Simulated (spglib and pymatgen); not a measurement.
**HoBiTe3 in R3m**

Space group R3m, hexagonal axes (No. 160); a = 4.3974 Å, b = 4.3974 Å, c = 31.7064 Å, α = 90.00°, β = 90.00°, γ = 120.00°

| atom | site | symmetry | x | y | z |
|---|---|---|---|---|---|
| Ho | 3a | 3m | 0.0000 | 0.0000 | 0.6017 |
| Bi | 3a | 3m | 0.0000 | 0.0000 | 0.3988 |
| Te | 3a | 3m | 0.0000 | 0.0000 | 0.2177 |
| Te | 3a | 3m | 0.0000 | 0.0000 | 0.7858 |
| Te | 3a | 3m | 0.0000 | 0.0000 | 0.9960 |

Problem. Decompose the zone-centre vibrations into irreducible representations and say which are IR or Raman active.

Solution. Point group 3m, 5 atoms in the primitive cell, 15 modes. Γ = 5A1 + 5E. Acoustic: A1 + E. IR active: 4A1 + 4E. Raman active: 4A1 + 4E. Silent: none. (Labels as in phonopy's character tables, standard setting.)

Coordinates from mp-1223843 of the Materials Project (computed, not measured). Analysis: spglib and pymatgen, 0.01 Å.
